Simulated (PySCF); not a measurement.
Gas-phase reaction: GeH3F + HF = GeF2 + 2 H2

Method: PySCF energies (xtb for GFN2) plus ideal-gas RRHO corrections (1 bar). † marks an energy on the PBE0/def2-TZVP geometry and frequencies; other levels use their own. MP2 and CCSD(T) freeze the core. All species are closed-shell singlets. Ge: all electrons, no relativistic terms. MP2 isn't extrapolated to the basis-set limit; its ΔH°(298 K) is -3.3 kJ in def2-SVP and -6.8 kJ in def2-TZVPP. CCSD(T) isn't extrapolated to the basis-set limit; its ΔH°(298 K) is -5.8 kJ in def2-SVP and -5.6 kJ in def2-TZVPP. The harmonic model lacks anharmonicity and excited electronic states, which grow with temperature; levels with a mode under 35 cm⁻¹ are left out.

| level | ΔE electronic, kJ | ΔH°(298 K), kJ | ΔS°(298 K), J/K | ΔG°(1000 K), kJ |
|---|---|---|---|---|
| CCSD(T)/def2-TZVPP† | 14 | -6 | 106 | -120 |
| GFN2-xTB | -156 | -178 | 112 | -297 |
| M06-2X/def2-TZVP† | -19 | -39 | 106 | -153 |
| MP2/def2-SVP† | 17 | -3 | 106 | -117 |
| PBE0/def2-TZVP | 5 | -15 | 106 | -129 |
ΔH° is lowest at GFN2-xTB and highest at MP2/def2-SVP†. No reference value is set beside these.
